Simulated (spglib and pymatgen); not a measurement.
Space group Pnma (No. 62); a = 7.9032 Å, b = 4.7785 Å, c = 10.1031 Å, α = β = γ = 90.00°

| atom | site | symmetry | x | y | z |
|---|---|---|---|---|---|
| Lu | 4c | .m. | 0.2457 | 0.7500 | 0.4395 |
| Ni | 4c | .m. | 0.0856 | 0.2500 | 0.4827 |
| Ni | 4c | .m. | 0.1889 | 0.2500 | 0.2580 |
| Ni | 4c | .m. | 0.4529 | 0.2500 | 0.4011 |
| Ni | 8d | 1 | 0.0663 | 0.0010 | 0.6905 |
| Sn | 4c | .m. | 0.1397 | 0.7500 | 0.1393 |

Question: Decompose the zone-centre vibrations into irreducible representations and say which are IR or Raman active.

Answer: Point group mmm, 28 atoms in the primitive cell, 84 modes. Γ = 13Ag + 8B1g + 13B2g + 8B3g + 8Au + 13B1u + 8B2u + 13B3u. Acoustic: B1u + B2u + B3u. IR active: 12B1u + 7B2u + 12B3u. Raman active: 13Ag + 8B1g + 13B2g + 8B3g. Silent: 8Au. (Labels as in phonopy's character tables, standard setting.)

The structure is the DFT-relaxed one (GGA, GGA+U or r2SCAN) of Materials Project entry mp-865201. (spglib and pymatgen; tolerance 0.01 Å.)
